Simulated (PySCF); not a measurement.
Gas-phase reaction: 2 HBNH → 2 BH + N2 + 2 H

Computed with PySCF and rigid-rotor harmonic-oscillator thermochemistry at 1 bar. † marks an energy on the PBE0/def2-TZVP geometry and frequencies. MP2 freezes the core. Open shells (unrestricted): H (multiplicity 2); the rest are closed-shell singlets. HBNH: computed as isolated molecules; such fragments, hydroxides, amides, oligomers or adducts are transient or little studied in the gas. MP2 isn't extrapolated to the basis-set limit; its ΔH°(298 K) is 1227.4 kJ in def2-SVP and 1239.6 kJ in def2-TZVPP. The harmonic model lacks anharmonicity and excited electronic states, which grow with temperature; levels with a mode under 35 cm⁻¹ are left out.

ΔH° and ΔS° at 298 K: BLYP/def2-TZVP† 1250 kJ, 345 J/K; M06-2X/def2-TZVP† 1248 kJ, 345 J/K; MP2/def2-SVP† 1227 kJ, 345 J/K.

Q: With the heat capacities included, give log10 K (1 bar) at 500, 1000, 1600, 1800, 2500 K from BLYP/def2-TZVP†, M06-2X/def2-TZVP†, MP2/def2-SVP†.

A: 
| T (K) | BLYP/def2-TZVP† | M06-2X/def2-TZVP† | MP2/def2-SVP† |
|---|---|---|---|
| 500 | -112.4 | -112.2 | -110.0 |
| 1000 | -46.7 | -46.6 | -45.5 |
| 1600 | -22.1 | -22.0 | -21.3 |
| 1800 | -17.5 | -17.4 | -16.8 |
| 2500 | -7.3 | -7.3 | -6.8 |
